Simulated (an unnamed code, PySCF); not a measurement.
Reaction (SMILES): CCC(=O)O → [CH3] (CH3) + [CH2]C(=O)O (the C-C bond at the site shown breaks; other sites are not compared here)
Geometries: B3LYP-D3(BJ)/def2-TZVP minima from the unnamed code, one conformer each, not searched for the lowest.

Wanted: bond dissociation energy (enthalpy at 298 K, with B3LYP-D3(BJ) rigid-rotor harmonic-oscillator terms from PySCF), in eV. Cores are frozen in the correlated levels unless marked. UHF or UKS for open shells. Spin-orbit coupling is left out. No relativistic terms. CBS(X,Y): correlation extrapolated as X^-3; Hartree-Fock from the larger set. [CCSD(T)-MP2]/basis is that difference in the basis named.

| level | program | bond dissociation energy (eV) |
|---|---|---|
| HF/6-31G | unnamed code | 2.29 |

### Question
What does RI-MP2/CBS(cc-pVTZ,cc-pVQZ)+[CCSD(T)-MP2]/cc-pVTZ (unnamed code) give?

### Answer
3.80 eV
